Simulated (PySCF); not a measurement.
Gas-phase reaction: (CH₃)₃SiOH + 3 CH₃Si(OH)₃ ⇌ 3 CH₃CO (acetyl) + 4 H₃SiOH + 3 OH

Method: PySCF energies plus ideal-gas RRHO corrections (1 bar). † marks an energy on the PBE0/def2-TZVP geometry and frequencies; other levels use their own. MP2 freezes the core. 6-31G* has spherical d functions here. Open shells (unrestricted): CH₃CO (acetyl) (multiplicity 2), OH (multiplicity 2); the rest are closed-shell singlets. Spin-orbit splitting is ignored; it lowers the true energy and changes the entropy of OH. B3LYP is the form with VWN-RPA correlation. CH₃Si(OH)₃, H₃SiOH: computed as isolated molecules; such fragments, hydroxides, amides, oligomers or adducts are transient or little studied in the gas. MP2 isn't extrapolated to the basis-set limit.

```
level               ΔH°(298 K), kJ
------------------  --------------
B3LYP/6-31G*                     ?
B3LYP/def2-TZVP†              2380
HF/6-31G*                     1918
HF/def2-TZVP†                 2011
MP2/def2-SVP†                    ?
PBE0/def2-SVP†                   ?
PBE0/def2-TZVP                2499
LDA/def2-TZVP†                2898
ωB97M-V/def2-TZVP†            2577
ωB97X-V/def2-TZVP†               ?
```

**Question.** Complete the blanks.

**Answer.** 
- B3LYP/6-31G*, ΔH°(298 K), kJ: 2305
- MP2/def2-SVP†, ΔH°(298 K), kJ: 2439
- PBE0/def2-SVP†, ΔH°(298 K), kJ: 2417
- ωB97X-V/def2-TZVP†, ΔH°(298 K), kJ: 2525
